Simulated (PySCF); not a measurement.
Gas-phase reaction: B(CH₃)₃ + 3 CH₃ ⇌ BH₃ + 3 C₂H₅

Computed with PySCF and rigid-rotor harmonic-oscillator thermochemistry at 1 bar. S°(298 K) at PBE0/def2-TZVP differs from the NASA 1993 table for C₂H₅ (+9 J/mol/K); whether the harmonic model or the table's entry is off was not settled. † marks an energy on the PBE0/def2-TZVP geometry and frequencies; other levels use their own. MP2 freezes the core. 6-31G* has spherical d functions here. Open shells (unrestricted): CH₃ (multiplicity 2), C₂H₅ (multiplicity 2); the rest are closed-shell singlets. B3LYP is the form with VWN-RPA correlation. Methyl groups turn as free rotors in B(CH₃)₃. MP2 isn't extrapolated to the basis-set limit; its ΔH°(298 K) is 139.5 kJ in def2-SVP and 149.0 kJ in def2-TZVPP. The harmonic model lacks anharmonicity and excited electronic states, which grow with temperature; levels with a mode under 35 cm⁻¹ are left out. Internal rotation in C₂H₅ is treated as a harmonic vibration of one conformer, which makes the entropy rough.

```
level               ΔE electronic, kJ  ΔH°(298 K), kJ  ΔS°(298 K), J/K  ΔG°(2500 K), kJ
------------------  -----------------  --------------  ---------------  ---------------
B3LYP/6-31G*                       99             105               52              -31
HF/def2-TZVP†                     117             123               56              -24
MP2/def2-SVP†                     134             140               56               -8
PBE0/def2-TZVP                    125             131               56              -16
ωB97M-V/def2-TZVP†                132             138               56               -9
ωB97X-V/def2-TZVP†                121             127               56              -20
```
ΔH° is lowest at B3LYP/6-31G* and highest at MP2/def2-SVP†. No reference value is set beside these.
